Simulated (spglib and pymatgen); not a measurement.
# Sr(SnHg)2 in C2/m

```cif
data_Hg8Sn8Sr4
_chemical_formula_sum 'Sr4 Sn8 Hg8'
_space_group_name_H-M_alt 'C2/m'
_space_group_IT_number 12
_space_group_name_Hall '-C 2y'
_cell_length_a 12.88495
_cell_length_b 4.95056
_cell_length_c 10.11597
_cell_angle_alpha 90.000
_cell_angle_beta 118.097
_cell_angle_gamma 90.000
loop_
_space_group_symop_operation_xyz
  'x, y, z'
  '-x, -y, -z'
  '-x, y, -z'
  'x, -y, z'
  'x+1/2, y+1/2, z'
  '-x+1/2, -y+1/2, -z'
  '-x+1/2, y+1/2, -z'
  'x+1/2, -y+1/2, z'
loop_
_atom_site_label
_atom_site_type_symbol
_atom_site_symmetry_multiplicity
_atom_site_Wyckoff_symbol
_atom_site_fract_x
_atom_site_fract_y
_atom_site_fract_z
_atom_site_occupancy
Sr1 Sr 4 i 0.17463 0.00000 0.71644 1
Sn1 Sn 4 i 0.12522 0.00000 0.05775 1
Sn2 Sn 4 i 0.06137 0.50000 0.40972 1
Hg1 Hg 4 i 0.15553 0.00000 0.35756 1
Hg2 Hg 4 i 0.39092 0.00000 0.09171 1
```

Problem. Describe the stacking of atomic layers parallel to (100) and the surface mesh of an ideal cut.

Solution. Surface mesh 4.951 Å × 10.116 Å, angle 90.0°, area 50.08 Å². The stacking repeats (up to a lateral shift) every 5.683 Å. Layers (atoms within 0.1 Å grouped), per mesh:

```csv
layer,height (Å),atoms,gap to next (Å)
1,0.00,Sr,0.22
2,0.22,Hg,0.34
3,0.56,Sn,0.18
4,0.75,Hg,0.54
5,1.29,Sn,1.40
6,2.68,Sn,0.54
7,3.22,Hg,0.18
8,3.41,Sn,0.34
9,3.75,Hg,0.22
10,3.97,Sr,1.71
```

Coordinates from mp-1078257 of the Materials Project (computed, not measured). Worked out with spglib and pymatgen to 0.01 Å.
